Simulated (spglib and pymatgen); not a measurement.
**CsK2: a form to analyse**

This cell was written in a non-standard basis with a shifted origin.

```
CELL_PARAMETERS angstrom
     13.66860    -7.89157     0.00000
     -4.55620     7.89157     0.00000
      9.11240     0.00000    15.45397
ATOMIC_POSITIONS crystal
  Cs 0.28976 0.80552 0.27997
  Cs 0.12310 0.30552 0.77997
  Cs 0.91248 0.42824 0.65725
  Cs 0.74582 0.92824 0.15725
  K  0.93140 0.61230 0.96861
  K  0.59960 0.61688 0.46861
  K  0.51779 0.36688 0.71861
  K  0.10418 0.12146 0.46861
  K  0.43598 0.62146 0.96861
  K  0.59960 0.11230 0.46861
  K  0.01779 0.86688 0.21861
  K  0.43598 0.11688 0.96861
```

Q: Reduce this cell to its standard setting and name the space group.

A: Hexagonal, point group 6/mmm, Pearson symbol hP12; the primitive cell holds 12 atoms. Sites, in one of the equivalent choices of origin:

Space group P6₃/mmc (No. 194); a = 9.112 Å, b = 9.112 Å, c = 15.454 Å, α = 90.00°, β = 90.00°, γ = 120.00°

| atom | site | symmetry | x | y | z |
|---|---|---|---|---|---|
| K | 6h | mm2 | 0.3364 | 0.1682 | 0.2500 |
| K | 2a | -3m. | 0.0000 | 0.0000 | 0.0000 |
| Cs | 4f | 3m. | 0.3333 | 0.6667 | 0.0614 |

The structure is the DFT-relaxed one (GGA, GGA+U or r2SCAN) of Materials Project entry mp-30577. (spglib and pymatgen; tolerance 0.01 Å.)
